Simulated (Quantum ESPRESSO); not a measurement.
## Electric field gradients in Sb2Te3

```yaml
crystal:
  lattice:
    - [2.15196, 1.24243, 10.59247]
    - [-2.15196, 1.24243, 10.59247]
    - [0.00000, -2.48487, 10.59247]
  atoms:
    - { symbol: Sb, position: [0.60420, 0.60420, 0.60420] }
    - { symbol: Sb, position: [0.39580, 0.39580, 0.39580] }
    - { symbol: Te, position: [0.78254, 0.78254, 0.78254] }
    - { symbol: Te, position: [0.21746, 0.21746, 0.21746] }
    - { symbol: Te, position: [0.00000, 0.00000, 0.00000] }
```
The cell comes from the Materials Project (a computed structure). It is Sb2Te3 in R-3m. Stability against distortions was not tested. Forces on the atoms reach 0.13 eV/Å at this level.

Principal values are ordered |Vxx| ≤ |Vyy| ≤ |Vzz|, η = (Vxx − Vyy)/Vzz, and C_Q = eQVzz/h is given by its size. Cores are frozen. Sb, Te had no test against all-electron runs. Spin–orbit coupling is left out, a limit on Sb, Te.

Quadrupole moments taken as inputs (sizes, barn, from the tables of PySCF and pymatgen): ¹²¹Sb 0.543.

What do the calculations give at each independent site (field gradients by the PAW reconstruction of the field gradient on a scalar-relativistic PBE ground state (a modified build of Quantum ESPRESSO, JTH datasets), 20 Ha, k-mesh 11×11×11 through Γ)?


```csv
site,site symmetry,Vzz (10²¹ V/m²),η_Q,∣C_Q∣ (MHz)
"Sb (atoms 1, 2)",3m,0.39,0.00,5.06 (¹²¹Sb)
"Te1 (atoms 3, 4)",3m,-4.26,0.00,–
Te2 (atom 5),-3m,11.03,0.00,–
```
